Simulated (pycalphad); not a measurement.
All values are pycalphad results on the COST 507 light-alloy database (1999) (1 atm), not direct measurements. The data set is of 1999 and partly superseded. Diffusion is slow at the low end, where real alloys seldom reach equilibrium.

Molar enthalpy of Zr-0.8659V (wt.%) in equilibrium (SER reference):

```json
[
 {"T (°C)": "2127", "H (kJ/mol)": "92.55", "phases": "liquid"},
 {"T (°C)": "2027", "H (kJ/mol)": "88.33", "phases": "liquid"},
 {"T (°C)": "1927", "H (kJ/mol)": "84.11", "phases": "liquid"},
 {"T (°C)": "1877", "H (kJ/mol)": "82.00", "phases": "liquid"},
 {"T (°C)": "1827", "H (kJ/mol)": "68.74", "phases": "bcc + liquid"},
 {"T (°C)": "1777", "H (kJ/mol)": "57.81", "phases": "bcc"},
 {"T (°C)": "1727", "H (kJ/mol)": "56.06", "phases": "bcc"},
 {"T (°C)": "1627", "H (kJ/mol)": "52.66", "phases": "bcc"},
 {"T (°C)": "1527", "H (kJ/mol)": "49.37", "phases": "bcc"},
 {"T (°C)": "1427", "H (kJ/mol)": "46.17", "phases": "bcc"},
 {"T (°C)": "1327", "H (kJ/mol)": "43.06", "phases": "bcc"},
 {"T (°C)": "1227", "H (kJ/mol)": "40.04", "phases": "bcc"},
 {"T (°C)": "1127", "H (kJ/mol)": "37.08", "phases": "bcc"},
 {"T (°C)": "1027", "H (kJ/mol)": "34.19", "phases": "bcc"},
 {"T (°C)": "927", "H (kJ/mol)": "31.35", "phases": "bcc"},
 {"T (°C)": "827", "H (kJ/mol)": "24.58", "phases": "hcp"},
 {"T (°C)": "727", "H (kJ/mol)": "21.26", "phases": "hcp"},
 {"T (°C)": "627", "H (kJ/mol)": "18.02", "phases": "hcp"},
 {"T (°C)": "527", "H (kJ/mol)": "14.68", "phases": "hcp + V2ZR"},
 {"T (°C)": "427", "H (kJ/mol)": "11.45", "phases": "hcp + V2ZR"},
 {"T (°C)": "327", "H (kJ/mol)": "8.38", "phases": "hcp + V2ZR"},
 {"T (°C)": "227", "H (kJ/mol)": "5.47", "phases": "hcp + V2ZR"}
]
```

Cooling from 1877 °C to 1777 °C, across the freezing range, releases 24.2 kJ/mol, or 267 J/g. The slope is 42 J/(mol K) in the liquid and 35 J/(mol K) just below the solidus, where it includes any heat of precipitation. Liquidus 1837 °C, solidus 1803 °C. Changes were sought between steps of 50 K, so a narrower field can be missed.

Database names, with the compositions (at.%) that they take in these runs: V2ZR: V 67 Zr 33.
